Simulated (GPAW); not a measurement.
# The Al K excitation threshold of Al2O3 (Corundum, R-3c) under uniform strain

For each volume the threshold was computed as E(hole) − E(ground) plus the lowest empty eigenvalue of the hole cell (GPAW, revPBE, 10-atom cell, total energies on 5×5×5 k points, the eigenvalue on 7×7×7, hole spin-paired). The values are raw, 14 eV above the value with the free atom's term for the hole's spin taken off; only their change is used. The threshold is the spectrum's zero, where absorption may be weak, not the visible edge.

| volume | ln(V/V₀) | threshold (eV) |
| --- | --- | --- |
| V × 0.94 | -0.06188 | 1575.666 |
| V × 0.97 | -0.03046 | ? |
| V × 1 | +0.00000 | 1575.167 |
| V × 1.03 | +0.02956 | 1574.943 |
| V × 1.06 | +0.05827 | 1574.733 |

Q: Fit a straight line in ln(V/V₀), give its slope, and predict the threshold at V × 0.97.

The means of the given rows are x̄ = +0.00649 and Ē = 1575.127 eV. Σ(x − x̄)(E − Ē) = -0.06176 and Σ(x − x̄)² = 0.00793, so the slope is -7.79 eV, and the line passes the given rows within 0.011 eV. At x = -0.03046 it gives 1575.127 + (-7.79) × (-0.03695) = 1575.415 eV. The run gives 1575.407 eV, a miss of +0.008 eV over a total move of -0.933 eV. The slope is the clamped-ion volume deformation potential of the lowest empty level of the hole cell on this mesh (the hole may pull it below the band edge) against the Al 1s level, with the hole's relaxation included: the threshold falls by 0.078 eV for 1 % of expansion. The charged cell's image error also scales with the cell's size and isn't taken out.

Wall times in the study that this comes from, which may hold more runs than are used here (GPAW, revPBE, Al2O3, 10 atoms, cutoff 500 eV), all on 4 MPI ranks of Intel Xeon Platinum 8375C at 2.90GHz (Ice Lake), shared host:

| run | k-mesh | spectrum's k-mesh | empty bands | core hole | wall time |
| --- | --- | --- | --- | --- | --- |
| SCF | 6×6×6 | – | – | – | 46 s |
| core-level spectrum | 5×5×5 | 7×7×7 | 54 | FCH | 89 s |
| core-level spectrum | 5×5×5 | 7×7×7 | 51 | FCH | 85 s |
| core-level spectrum | 5×5×5 | 7×7×7 | 52 | FCH | 86 s |
| core-level spectrum | 5×5×5 | 7×7×7 | 55 | FCH | 88 s |
| core-level spectrum | 5×5×5 | 7×7×7 | 57 | FCH | 2.1 min |

[Hosts, paths, dates, database ids (printed as entryN), source tags and the programs' standing remarks are cut or masked in the printed files.]

[Lists of maxima count a maximum above −3 eV only where it reaches 4 % of the highest in the window and stands out from its surroundings by 2 % of it (1.5 % where it reaches 55 %); shoulders and weaker maxima are passed over, and of the rest the first, up to two pre-edge ones and the few strongest are named.]
